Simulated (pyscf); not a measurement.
**H₂C=CH–BH–F (SMILES C=CBF), singlet**

Gas-phase minimum from PySCF at ωB97X-D3(BJ)/def2-SVP, one conformer. 

```xyz
8

C      0.7537    -0.5861    -0.1862
C     -0.5563    -0.2969    -0.1427
B     -1.1648     0.3276     1.1423
F     -2.4603     0.6308     1.1977
H      1.2371    -1.0254    -1.0669
H      1.4029    -0.3890     0.6756
H     -1.1793    -0.5057    -1.0218
H     -0.4970     0.5608     2.1275
```

Bonded distances (Å): C1–C2 1.342, C1–H5 1.096, C1–H6 1.097, C2–B3 1.553, C2–H7 1.098, B3–F4 1.332, B3–H8 1.213. Angles (°): C2–C1–H5 122.9, C2–C1–H6 120.9, H5–C1–H6 116.2, C1–C2–B3 119.7, C1–C2–H7 119.1, B3–C2–H7 121.1, C2–B3–F4 120.5, C2–B3–H8 122.3, F4–B3–H8 117.3.

Properties at ωB97X-D3(BJ)/def2-SVP:

```yaml
harmonic_wavenumbers_unscaled: 124, 262, 467, 537, 915, 922, 1038, 1059, 1090, 1123, 1269, 1370, 1454, 1718, 2624, 3154, 3185, 3251 cm⁻¹
zero_point_energy: 36.5 kcal/mol
rotational_symmetry_number: 1
Entropy of this conformer at 298 K and 1 atm, rigid rotor and harmonic oscillator, modes under 100 cm⁻¹ raised to 100: 286.4 J/(mol K)
dipole_moment: 1.70 D
```

Single-point totals, which compare only within one level (frozen core for MP2 and CC):

| level | total energy (hartree) |
|---|---|
| ωB97X-D3(BJ)/def2-TZVP | -203.48778 |
| PBE/def2-TZVP | -203.17230 |
| r²SCAN/def2-TZVP | -203.31122 |
| B3LYP-D3(BJ)/def2-TZVP | -203.44208 |
| PBE0-D3(BJ)/def2-TZVP | -203.19264 |
| M06-2X/def2-TZVP | -203.33990 |
| ωB97M-D3(BJ)/def2-TZVP | -203.47153 |
| HF/def2-TZVPP | -202.30917 |
| MP2/def2-TZVPP | -202.97546 |
| CCSD/def2-TZVPP | -203.00383 |
| CCSD(T)/def2-TZVPP | -203.03043 |

Soft torsions are taken as harmonic, which can shift the entropy by several J/(mol K). The CCSD(T) − MP2 part came from the unnamed code, without density fitting, on the same reference.
